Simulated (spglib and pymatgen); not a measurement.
The cell below is in an arbitrary setting: basis, origin, orientation and order of atoms are not standard.

```yaml
crystal:
  lattice:
    - [5.40472, 0.00000, -8.76125]
    - [2.70236, -4.68062, 8.76125]
    - [0.00000, 0.00000, -8.76125]
  atoms:
    - { symbol: Re, position: [0.34777, 0.08022, 0.55559] }
    - { symbol: Re, position: [0.17591, 0.42394, 0.57117] }
    - { symbol: Re, position: [0.34777, 0.59580, 0.07117] }
    - { symbol: Re, position: [0.69149, 0.42394, 0.05559] }
    - { symbol: Re, position: [0.86335, 0.08022, 0.04001] }
    - { symbol: Re, position: [0.51963, 0.25208, 0.80559] }
    - { symbol: Re, position: [0.69149, 0.90836, 0.54001] }
    - { symbol: Re, position: [0.51963, 0.25208, 0.30559] }
    - { symbol: Tm, position: [0.18630, 0.91875, 0.24264] }
    - { symbol: Tm, position: [0.85297, 0.58541, 0.74264] }
    - { symbol: Tm, position: [0.18630, 0.91875, 0.86854] }
    - { symbol: Tm, position: [0.85297, 0.58541, 0.36854] }
```

Question: Reduce this cell to its standard setting and name the space group.

Answer: Hexagonal, point group 6/mmm, Pearson symbol hP12; the primitive cell holds 12 atoms. Sites, in one of the equivalent choices of origin:

Space group P6₃/mmc (No. 194); a = 5.4047 Å, b = 5.4047 Å, c = 8.7613 Å, α = 90.00°, β = 90.00°, γ = 120.00°

| atom | site | symmetry | x | y | z |
|---|---|---|---|---|---|
| Tm | 4f | 3m. | 0.3333 | 0.6667 | 0.0630 |
| Re | 2a | -3m. | 0.0000 | 0.0000 | 0.0000 |
| Re | 6h | mm2 | 0.3437 | 0.1719 | 0.2500 |

Coordinates from mp-1101985 of the Materials Project (computed, not measured). Analysis: spglib and pymatgen, 0.01 Å.
